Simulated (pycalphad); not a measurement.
# Effect of Zn content in Al-Zn-Cu

CALPHAD calculation (pycalphad, COST 507 light-alloy database (1999)), 1 atm. The database dates from 1999; later assessments differ in places, in temperatures and in the compounds included. Not assessed as a whole: an extrapolation from subsystems, which can miss ternary compounds. Phase fractions are per mole of atoms.

```csv
alloy,liquidus (K),first solid,solidus (K),phases at 575 K
Al-0.71Zn-0.94Cu (at.%),925,fcc,873,"fcc 0.98, ALCU_THETA 0.02"
Al-1.42Zn-0.94Cu (at.%),922,fcc,867,"fcc 0.98, ALCU_THETA 0.02"
Al-2.84Zn-0.94Cu (at.%),917,fcc,854,"fcc 0.98, ALCU_THETA 0.02"
Al-5.68Zn-0.94Cu (at.%),[?],fcc,[?],[?]
```

**Question.** Complete the blanks.

**Answer.** 
- Al-5.68Zn-0.94Cu (at.%), liquidus (K): 906
- Al-5.68Zn-0.94Cu (at.%), solidus (K): 830
- Al-5.68Zn-0.94Cu (at.%), phases at 575 K: fcc 0.97, bcc 0.02, ALCU_THETA 0.01

Database names, with the compositions (at.%) that they take in these runs: ALCU_THETA: Al 67 Cu 33.
